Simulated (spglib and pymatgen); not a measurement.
Film: Lu2Pt, Pnma (No. 62), a = 6.9430 Å, b = 4.6534 Å, c = 8.5405 Å, α = β = γ = 90.00°.

Substrate: CaF2, Fm-3m (No. 225), a = b = c = 5.5160 Å, α = β = γ = 90.00°; face (001).

Find a small coincidence cell for low-index faces of Lu2Pt on CaF2 (001), and its misfit.

Several could match; the one computed here: lattice matching after Zur and McGill, cells up to 250 Å², about 3 % in length and 1 % in angle, strain as put on the film; geometry alone, chemistry at the interface ignored.

```json
[
 {"film face": "(100)", "film meshes": "none", "substrate meshes": "–", "area (Å²)": "–", "side 1 (Å)": "–", "side 2 (Å)": "–", "angle (°)": "–", "strain 1 (%)": "–", "strain 2 (%)": "–"},
 {"film face": "(010)", "film meshes": "none", "substrate meshes": "–", "area (Å²)": "–", "side 1 (Å)": "–", "side 2 (Å)": "–", "angle (°)": "–", "strain 1 (%)": "–", "strain 2 (%)": "–"},
 {"film face": "(001)", "film meshes": "6", "substrate meshes": "13", "area (Å²)": "197.8", "side 1 (Å)": "14.06", "side 2 (Å)": "14.06", "angle (°)": "90.0", "strain 1 (%)": "+1.3", "strain 2 (%)": "+0.7"},
 {"film face": "(110)", "film meshes": "none", "substrate meshes": "–", "area (Å²)": "–", "side 1 (Å)": "–", "side 2 (Å)": "–", "angle (°)": "–", "strain 1 (%)": "–", "strain 2 (%)": "–"}
]
```

CaF2: Coordinates from mp-2741 of the Materials Project (computed, not measured).

Coordinates from mp-1102319 of the Materials Project (computed, not measured). By spglib and pymatgen, symprec 0.01 Å.
